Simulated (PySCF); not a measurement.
Gas-phase reaction: 3 Te(CH3)2 = 3 H2Te + 2 C3H4 (allene) + 4 H

Method: PySCF energies plus ideal-gas RRHO corrections (1 bar). † marks an energy on the PBE0/def2-TZVP geometry and frequencies; other levels use their own. MP2 freezes the core. Open shells (unrestricted): H (multiplicity 2); the rest are closed-shell singlets. Te: scalar-relativistic def2 core potential, no spin-orbit coupling. MP2 isn't extrapolated to the basis-set limit.

MP2/def2-SVP† gives ΔH°(298 K) = 1267 kJ.

Task: What do LDA/def2-TZVP†, PBE0/def2-TZVP, ωB97X-V/def2-TZVP† give?

Result: LDA/def2-TZVP†: 1466 kJ; PBE0/def2-TZVP: 1351 kJ; ωB97X-V/def2-TZVP†: 1385 kJ. For scale, ΔH°(298 K) is 1267 kJ at this level, 1361 kJ at ωB97M-V/def2-TZVP†, and runs from 1084 to 1466 kJ over the 18 levels computed.
